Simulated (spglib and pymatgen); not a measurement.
**EuAl structure problem**

Space group Pmmn, origin choice 1 (No. 59); a = 5.751 Å, b = 9.478 Å, c = 9.975 Å, α = 90.00°, β = 90.00°, γ = 90.00°

| atom | site | symmetry | x | y | z |
|---|---|---|---|---|---|
| Eu | 4e | m.. | 0.0000 | 0.3200 | 0.0857 |
| Eu | 4e | m.. | 0.0000 | 0.1987 | 0.6906 |
| Eu | 2b | mm2 | 0.0000 | 0.5000 | 0.4922 |
| Al | 4f | .m. | 0.2578 | 0.0000 | 0.1849 |
| Al | 4e | m.. | 0.0000 | 0.1420 | 0.3714 |
| Al | 2a | mm2 | 0.0000 | 0.0000 | 0.9581 |

**Question.** Which reflections appear in the electron diffraction pattern down [010]?

**Answer.** one of each Friedel pair, out to 0.44 1/Å (kinematic intensities, thin crystal, no double diffraction; above 0.5 % of the strongest):

```tsv
hkl	g (1/Å)	d (Å)	I (%)
101	0.201	4.982	0.9
1 0 -1	0.201	4.982	0.9
102	0.265	3.768	21
1 0 -2	0.265	3.768	21
003	0.301	3.325	3.1
103	0.347	2.879	37
1 0 -3	0.347	2.879	37
200	0.348	2.875	100
201	0.362	2.763	0.6
2 0 -1	0.362	2.763	0.6
004	0.401	2.494	0.8
202	0.401	2.491	4.1
2 0 -2	0.401	2.491	4.1
104	0.437	2.288	1.2
1 0 -4	0.437	2.288	1.2
```

The structure is the DFT-relaxed one (GGA, GGA+U or r2SCAN) of Materials Project entry mp-1189619. (spglib and pymatgen; tolerance 0.01 Å.)
